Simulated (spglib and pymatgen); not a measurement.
**CuAu3 in I4/mmm**

Space group I4/mmm (No. 139); a = b = 3.981 Å, c = 8.164 Å, α = β = γ = 90.00°

| atom | site | symmetry | x | y | z |
|---|---|---|---|---|---|
| Cu | 2a | 4/mmm | 0.0000 | 0.0000 | 0.0000 |
| Au | 4d | -4m2 | 0.0000 | 0.5000 | 0.2500 |
| Au | 2b | 4/mmm | 0.0000 | 0.0000 | 0.5000 |

In the conventional cell, repeated periodically, the Cu atom at (0.0000, 0.0000, 0.0000) of the first cell is removed; no atom relaxes.

Which space group has the crystal after this change?

Tetragonal, point group 4/mmm (order 16, from 16), Pearson symbol tP7. Geometry alone; nothing is said of energy. Sites in one of the equivalent settings:

Space group P4/mmm (No. 123); a = b = 3.981 Å, c = 8.164 Å, α = β = γ = 90.00°

| atom | site | symmetry | x | y | z |
|---|---|---|---|---|---|
| Au | 4i | 2mm. | 0.0000 | 0.5000 | 0.2500 |
| Au | 1c | 4/mmm | 0.5000 | 0.5000 | 0.0000 |
| Cu | 1d | 4/mmm | 0.5000 | 0.5000 | 0.5000 |
| Au | 1b | 4/mmm | 0.0000 | 0.0000 | 0.5000 |

Coordinates from mp-1184018 of the Materials Project (computed, not measured). (spglib and pymatgen; tolerance 0.01 Å.)
